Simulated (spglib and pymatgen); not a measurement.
Space group P4/nmm, origin choice 1 (No. 129); a = b = 4.187 Å, c = 6.713 Å, α = β = γ = 90.00°

```tsv
atom	site	symmetry	x	y	z
Gd	2c	4mm	0.0000	0.5000	0.3221
Si	2c	4mm	0.5000	0.0000	0.1796
Ru	2a	-4m2	0.0000	0.0000	0.0000
```

In the conventional cell, repeated periodically, the Si atom at (0.5000, 0.0000, 0.1796) of the first cell is replaced by Sc; no atom relaxes.

**Question.** What space group results, and how do the sites split?

**Answer.** Tetragonal, point group 4mm (order 8, from 16), Pearson symbol tP6. Sites in one of the equivalent settings:

Space group P4mm (No. 99); a = 4.1869 Å, b = 4.1869 Å, c = 6.7130 Å, α = 90.00°, β = 90.00°, γ = 90.00°

```tsv
atom	site	symmetry	x	y	z
Gd	1b	4mm	0.5000	0.5000	0.6779
Gd	1a	4mm	0.0000	0.0000	0.3221
Sc	1b	4mm	0.5000	0.5000	0.1796
Si	1a	4mm	0.0000	0.0000	0.8204
Ru	2c	2mm.	0.0000	0.5000	0.0000
```

Structure: Materials Project mp-19875, relaxed with DFT. (spglib and pymatgen; tolerance 0.01 Å.)
